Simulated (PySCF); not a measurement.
Gas-phase reaction: 6 H3SiOH → 2 SiO(OH)2 + i-Si4H10 + 5 H2

Computed with PySCF and rigid-rotor harmonic-oscillator thermochemistry at 1 bar. † marks an energy on the PBE0/def2-TZVP geometry and frequencies; other levels use their own. MP2 and CCSD(T) freeze the core. 6-31G* has spherical d functions here. All species are closed-shell singlets. B3LYP is the form with VWN-RPA correlation. H3SiOH, SiO(OH)2: computed as isolated molecules; such fragments, hydroxides, amides, oligomers or adducts are transient or little studied in the gas. MP2 isn't extrapolated to the basis-set limit; its ΔH°(298 K) is 263.6 kJ in def2-SVP and 229.5 kJ in def2-TZVPP. CCSD(T) isn't extrapolated to the basis-set limit. The harmonic model lacks anharmonicity and excited electronic states, which grow with temperature; levels with a mode under 35 cm⁻¹ are left out. Internal rotation in H3SiOH, SiO(OH)2, i-Si4H10 is treated as a harmonic vibration of one conformer, which makes the entropy rough.

ΔH° and ΔS° at 298 K: B3LYP/def2-TZVP† 247 kJ, 98 J/K; CCSD(T)/def2-SVP† 282 kJ, 98 J/K; HF/6-31G* 373 kJ, 93 J/K; HF/def2-TZVP† 396 kJ, 98 J/K; MP2/def2-TZVPP† 230 kJ, 98 J/K.

Task: With the heat capacities included, give log10 K (1 bar) at 500, 800, 1000, 1800, 2500 K from B3LYP/def2-TZVP†, CCSD(T)/def2-SVP†, HF/6-31G*, HF/def2-TZVP†, MP2/def2-TZVPP†.

Result: 
```csv
T (K),B3LYP/def2-TZVP†,CCSD(T)/def2-SVP†,HF/6-31G*,HF/def2-TZVP†,MP2/def2-TZVPP†
500,-20.1,-23.8,-33.5,-35.7,-18.3
800,-9.5,-11.8,-17.9,-19.2,-8.3
1000,-5.8,-7.7,-12.5,-13.6,-4.9
1800,0.8,-0.2,-2.9,-3.5,1.3
2500,3.1,2.3,0.5,-0.1,3.4
```
